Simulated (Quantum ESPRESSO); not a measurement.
Field gradients of Cs₂NaTlBr₆ from a PBE PAW density (pw.x of a modified build of Quantum ESPRESSO, JTH datasets) with the all-electron reconstruction of Petrilli and co-workers, 30 Ha, k-mesh 4×4×4 through Γ:

```
CELL_PARAMETERS angstrom
      0.00000     5.74546     5.74546
      5.74546     0.00000     5.74546
      5.74546     5.74546     0.00000
ATOMIC_POSITIONS crystal
  Cs 0.75000 0.75000 0.75000
  Cs 0.25000 0.25000 0.25000
  Na 0.50000 0.50000 0.50000
  Tl 0.00000 0.00000 0.00000
  Br 0.75696 0.24304 0.24304
  Br 0.24304 0.75696 0.75696
  Br 0.24304 0.75696 0.24304
  Br 0.75696 0.24304 0.75696
  Br 0.24304 0.24304 0.75696
  Br 0.75696 0.75696 0.24304
```
The cell comes from the Materials Project (a computed structure). It is Cs2NaTlBr6 in Fm-3m; whether this form has been observed was not checked. Stability against distortions was not tested.

Vzz is the sum of three terms, each taken along its main axis: the smooth valence density, the ions (nucleus and frozen core) with the augmentation charges of all other spheres, and the all-electron minus smooth density in the atom's own sphere. The split hangs on the datasets.  Cores are frozen. Against all-electron runs on small test molecules, this scheme's |Vzz| missed by −5 % on Br.

```tsv
site	smooth valence density	ions and other spheres	own sphere	Vzz (a.u.)
Br (atoms 5, 6, 7, 8, 9, 10)	-0.040	0.122	[?]	[?]
```

**Question.** Some entries are withheld; supply them.

**Answer.** 
- Br (atoms 5, 6, 7, 8, 9, 10), own sphere: 3.093
- Br (atoms 5, 6, 7, 8, 9, 10), Vzz (a.u.): 3.175
